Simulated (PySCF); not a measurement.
Isomers of C3H4O2. Gas-phase values, no solvent. One relaxed conformer stands for each flexible species; it need not be the lowest. Strings in code marks are SMILES.

Calculation: PBE-D3(BJ)/def2-TZVP // B3LYP-D3(BJ)/def2-TZVP (PySCF). Excitations are Tamm–Dancoff values on a coarser integration grid. The basis has no diffuse functions, so Rydberg states are missing or too high.

```
species                                                    S1 oscillator strength  S1 excitation (TDA) (eV)  LUMO (eV)
---------------------------------------------------------  ----------------------  ------------------------  ---------
`OC1=COC1` (H–O–C–C torsion 0°)                                             0.001                      4.39      -0.25
`C1=COCO1`                                                                  0.039                      5.57      -0.11
`C1=CC1(O)O` (H–O–C–O torsion -53°, O–C–O–H torsion -53°)                   0.002                      4.88      -1.15
`C([C@H]1OC1)=O` (O–C–C–O torsion 155°)                                     0.001                      3.96      -2.41
`C=CC(=O)O` (C–C–C–O torsion 180°, O–C–O–H torsion 0°)                      0.000                      4.12      -2.54
`C(O)C1=CO1`                                                                0.001                      3.54      -1.41
`C(=CCO)=O`                                                                 0.000                      3.69      -2.24
`C(CO)#CO`                                                                  0.002                      5.37      -0.59
```
